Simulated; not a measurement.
A thermal frame of MgO (rock salt), cell Mg32O32, with the crystal as the starting point [in the run: it stayed crystalline]. Method: r2SCAN (plane waves, PAW).

```json
{
 "plane_wave_cutoff": "500 eV",
 "k-points": "Γ only",
 "spin": "not polarised; no spin-orbit coupling"
}
```

A check of the k-sampling: on the last frame of the same run a denser mesh moved the r2SCAN forces by 0.008 eV/Å rms, the static pressure by 0.02 GPa and the free energy by -7 meV/atom.

```xyz
64
Lattice="8.7627 0.0000 0.0000 0.0000 8.7627 0.0000 0.0000 0.0000 8.7627" Properties=species:S:1:pos:R:3:forces:R:3 pbc="T T T"
O     2.1512   -0.1849    0.0985  -2.136  -0.259  -1.179
O     2.3075    1.7311    2.1498  -0.301   1.692   0.385
O    -0.2259   -0.2012    2.4239  -0.096   0.895  -0.175
O    -0.0247    2.0374    0.2363   0.247   0.048   0.894
Mg    0.1719   -0.2683    0.0725  -1.175   3.166   0.765
Mg   -0.1756    1.9534    2.3158   0.945  -0.435   0.560
Mg    2.3296   -0.2884    2.2802   0.330   0.563  -0.320
Mg    2.0121    2.1098   -0.0474   1.658   0.048   0.812
O     2.1475    0.3852    4.5147  -1.107  -4.453  -0.389
O     2.0768    2.2584    6.7342   0.480  -1.079  -0.419
O     0.1780   -0.1457    6.4124  -0.735  -0.877   1.514
O    -0.2771    2.0533    4.3583   0.027  -0.068   0.208
Mg    0.1437    0.0584    4.3850  -0.795  -0.764  -0.415
Mg    0.3540    1.7009    6.2527  -2.769   3.306   0.718
Mg    2.0881   -0.0891    6.6778  -0.009   0.332  -0.494
Mg    2.4270    2.1383    4.2493  -0.244   2.230   0.390
O     2.1485    4.2739   -0.2599  -1.018   0.483   1.876
O     2.5329    6.4967    2.2358  -2.328   0.765   0.335
O    -0.1566    4.2029    2.4976   0.547   0.341  -2.103
O    -0.1053    6.7346    0.3887  -0.234  -2.567  -0.625
Mg    0.2420    4.0222    0.3533  -0.641   1.333  -1.423
Mg   -0.2588    6.4694    2.6477  -0.262   0.751  -2.376
Mg    2.1478    4.5878    2.6113  -0.396   0.911  -0.792
Mg    1.6911    6.4929   -0.2638   2.643  -1.553   1.480
O     2.0179    4.2084    4.4556   0.955  -1.280   0.947
O     2.1090    6.3856    6.5788  -0.225   0.767   0.228
O    -0.4427    4.5531    6.7466   1.185  -3.175   1.053
O     0.2192    6.4036    4.4885  -0.204   0.825  -1.649
Mg   -0.1656    4.1910    4.4497   0.559  -0.460   1.668
Mg   -0.3300    6.2000    6.2291   0.657   3.933   0.071
Mg    2.6347    4.3728    6.6389  -2.852  -1.826  -1.151
Mg    2.2493    6.9169    4.6491  -0.367  -1.648  -1.652
O     6.2576    0.0264    0.0116   0.806  -0.645   3.118
O     6.4114    2.1340    2.1100  -0.227   0.069   1.038
O     4.3678   -0.1764    2.5503   0.904   1.384  -1.678
O     4.1876    1.8016   -0.2138   0.000   1.332   4.105
Mg    3.9846   -0.0997   -0.1555   2.370  -1.709   0.754
Mg    4.3840    2.1834    2.0916  -2.050  -0.357  -1.788
Mg    6.2855    0.0011    1.9446   0.656  -1.279   0.598
Mg    6.7493    2.2007    0.1658  -0.814  -0.642  -1.525
O     6.1581   -0.0054    4.8209   4.343   2.723   0.010
O     6.7691    2.0936    6.9396  -1.204  -0.333  -0.628
O     3.8947   -0.1025    6.2673   2.344  -0.622   3.438
O     4.4403    2.2660    5.0126  -1.430  -0.190  -4.401
Mg    4.4874    0.0892    4.4321  -5.804  -0.182   0.157
Mg    4.3887    1.8403    6.8049  -0.962   1.890  -2.107
Mg    6.3416    0.1227    7.0456   1.431  -1.228  -5.330
Mg    6.2045    1.9316    4.4970   3.560   1.450   0.904
O     6.2402    4.7013    0.2021   1.896  -3.433   0.829
O     6.3858    6.5183    2.3969   1.809   0.093   1.020
O     3.8752    4.3060    1.9917   3.954  -1.971   0.647
O     4.3561    6.5427   -0.1149  -0.621   0.865  -1.636
Mg    4.3859    4.4191   -0.0653  -1.790   0.051   0.592
Mg    4.6461    6.3166    1.7207  -2.704   0.286   1.933
Mg    6.5746    4.2067    2.5321  -0.233   1.236  -1.208
Mg    6.8603    6.3638   -0.3277  -1.313   1.377   0.312
O     6.3245    4.2607    4.5125   2.111  -0.962  -1.300
O     6.5230    6.6668    6.4037  -0.029   0.353   1.423
O     4.5660    4.2494    6.7458  -1.631   0.760  -0.396
O     4.1415    6.3928    4.5056   0.965   0.061   0.678
Mg    4.4648    4.2734    4.4347  -1.513   1.275   1.070
Mg    4.0583    6.4878    6.4808   3.155   0.786   1.199
Mg    6.4849    4.1347    6.8121  -0.062  -0.089  -1.150
Mg    6.1802    7.0364    4.3658  -0.258  -4.292   0.579
```

Task: At which temperature was this frame sampled?
(A) 3000 K
(B) 5100 K
(C) 1040 K
(D) 1760 K

Result: A, 3000 K. The rms force component is 1.64 eV/Å.
